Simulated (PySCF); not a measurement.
C2H3BO3, SMILES O=C1COB1O. Coordinates come from a PBE-D3(BJ)/def2-SVP optimisation. This is a generated structure with no PubChem entry under its InChIKey; it may be hypothetical. One conformer was computed; it need not be the lowest.

Q: Give the equilibrium geometry at PBE-D3(BJ)/def2-SVP (PySCF confirms it by a frequency run) as a Z-matrix, and its point group. (An estimate is asked for; the answer gives what the named calculation found.)

A: One answer among several that fit: point group Cs.
```
B
O 1 1.3507
H 2 0.9732 1 112.27
O 1 1.3850 2 125.44 3 -180.00
C 4 1.4640 1 95.08 2 180.00
H 5 1.1116 4 111.80 1 118.15
H 5 1.1116 6 109.89 4 -124.76
C 5 1.5567 6 115.36 7 -132.49
O 8 1.2089 5 132.92 6 64.94
```
